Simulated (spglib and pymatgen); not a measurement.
## Zr2AlC: a form to analyse

An unreduced description of a crystal follows.

```
CELL_PARAMETERS angstrom
      1.65970    -2.87468    14.58196
      3.31940     0.00000    14.58196
     -1.65970     2.87468     0.00000
ATOMIC_POSITIONS crystal
  Al 0.53648 0.01968 0.65753
  Al 0.36982 0.68634 0.82419
  C  0.45315 0.35301 0.24086
  C  0.95315 0.35301 0.74086
  Zr 0.87324 0.01968 0.99429
  Zr 0.19972 0.01968 0.32077
  Zr 0.70658 0.68634 0.16095
  Zr 0.03306 0.68634 0.48743
```

Problem. Find the space group, the conventional cell and the occupied Wyckoff positions.

Solution. Hexagonal, point group 6/mmm, Pearson symbol hP8; the primitive cell holds 8 atoms. Sites, in one of the equivalent choices of origin:

Space group P6₃/mmc (No. 194); a = b = 3.319 Å, c = 14.582 Å, α = β = 90.00°, γ = 120.00°

| atom | site | symmetry | x | y | z |
|---|---|---|---|---|---|
| Zr | 4f | 3m. | 0.3333 | 0.6667 | 0.0868 |
| Al | 2d | -6m2 | 0.6667 | 0.3333 | 0.2500 |
| C | 2a | -3m. | 0.0000 | 0.0000 | 0.0000 |

The structure is the DFT-relaxed one (GGA, GGA+U or r2SCAN) of Materials Project entry mp-3886. (spglib and pymatgen; tolerance 0.01 Å.)
